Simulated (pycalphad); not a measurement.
Computed with pycalphad from the COST 507 light-alloy database (1999), at 1 atm. The data set is of 1999 and partly superseded. Phase fractions are per mole of atoms.

Question: Compare equilibrium and Scheil-Gulliver solidification of Zn-38.55Al (at.%).

Answer: Both start at the liquidus, 759 K. In full equilibrium the last liquid goes at 673 K (range 86 K), and at 670 K the alloy holds FCC_A1. With no diffusion in the solid (Scheil-Gulliver, steps of 2 K) the liquid lasts to an invariant point at 654 K (range 105 K), where the last 0.41 of it freezes; the solid then holds FCC_A1 0.71, HCP_ZN 0.29.

```json
[
 {"last step ahead of the change, T (K)": "759", "liquid left there": "1.00", "liquid composition there (at.%)": "38.6 Al", "solids forming below it": "FCC_A1"},
 {"last step ahead of the change, T (K)": "654", "liquid left there": "0.41", "liquid composition there (at.%)": "11.7 Al", "solids forming below it": "FCC_A1 + HCP_ZN"}
]
```
Solids once formed stay as they are in this model, so peritectic reactions do not proceed; the changes are located to one step.

FCC_A1 is fcc; HCP_ZN is hcp (Zn).
